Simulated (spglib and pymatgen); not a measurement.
```cif
data_Ba6Ir4O18Sm2
_chemical_formula_sum 'Ba6 Sm2 Ir4 O18'
_space_group_name_H-M_alt 'P63/mmc'
_space_group_IT_number 194
_space_group_name_Hall '-P 6c 2c'
_cell_length_a 5.99540
_cell_length_b 5.99540
_cell_length_c 14.86919
_cell_angle_alpha 90.000
_cell_angle_beta 90.000
_cell_angle_gamma 120.000
loop_
_atom_site_label
_atom_site_type_symbol
_atom_site_symmetry_multiplicity
_atom_site_Wyckoff_symbol
_atom_site_fract_x
_atom_site_fract_y
_atom_site_fract_z
_atom_site_occupancy
Ba1 Ba 2 b 0.00000 0.00000 0.25000 1
Ba2 Ba 4 f 0.66667 0.33333 0.09687 1
Sm1 Sm 2 a 0.00000 0.00000 0.00000 1
Ir1 Ir 4 f 0.33333 0.66667 0.16532 1
O1 O 6 h 0.01849 0.50925 0.25000 1
O2 O 12 k 0.17806 0.35612 0.08882 1
```

Task: List the strongest reflections for Ag Kα radiation (λ = 0.560885 Å).

Result: Simulated powder pattern, Ag Kα, λ = 0.560885 Å (kinematic, ideal powder, no thermal factors, no anomalous dispersion; the 30 strongest lines at most, above 1 %, up to 2θ = 30°):

```
2θ (°)  d (Å)  I/Imax (%)          hkl
------  -----  ----------  -----------
6.56    4.902          25   (1 0 -1 1)
7.55    4.257         4.4   (1 0 -1 2)
8.97    3.585          13   (1 0 -1 3)
10.65   3.023          56   (1 0 -1 4)
10.74   2.998         100   (1 1 -2 0)
12.48   2.581          16   (1 0 -1 5)
14.01   2.300          11   (2 0 -2 3)
15.14   2.128          33   (2 0 -2 4)
16.40   1.966          18   (1 0 -1 7)
16.49   1.956          10   (2 0 -2 5)
16.58   1.946         4.4   (2 1 -3 1)
17.68   1.825         4.9   (2 1 -3 3)
18.44   1.750         6.8   (1 0 -1 8)
18.60   1.735          25   (2 1 -3 4)
18.65   1.731          24   (3 0 -3 0)
19.64   1.644          15   (2 0 -2 7)
19.72   1.638          11   (2 1 -3 5)
21.39   1.511         6.3   (2 0 -2 8)
21.57   1.499          22   (2 2 -4 0)
22.44   1.441          17   (2 1 -3 7)
23.99   1.349         6.2   (2 1 -3 8)
24.11   1.343          13   (3 1 -4 4)
24.76   1.308         4.4  (1 0 -1 11)
24.99   1.296         5.1   (3 1 -4 5)
26.46   1.225         6.1   (4 0 -4 4)
27.22   1.192         8.8   (3 1 -4 7)
28.35   1.145          10  (1 1 -2 12)
28.63   1.134         7.6   (3 2 -5 4)
28.66   1.133          14   (4 1 -5 0)
29.18   1.113         5.0  (2 1 -3 11)
```

Structure: Materials Project mp-1205402, relaxed with DFT. Worked out with spglib and pymatgen to 0.01 Å.
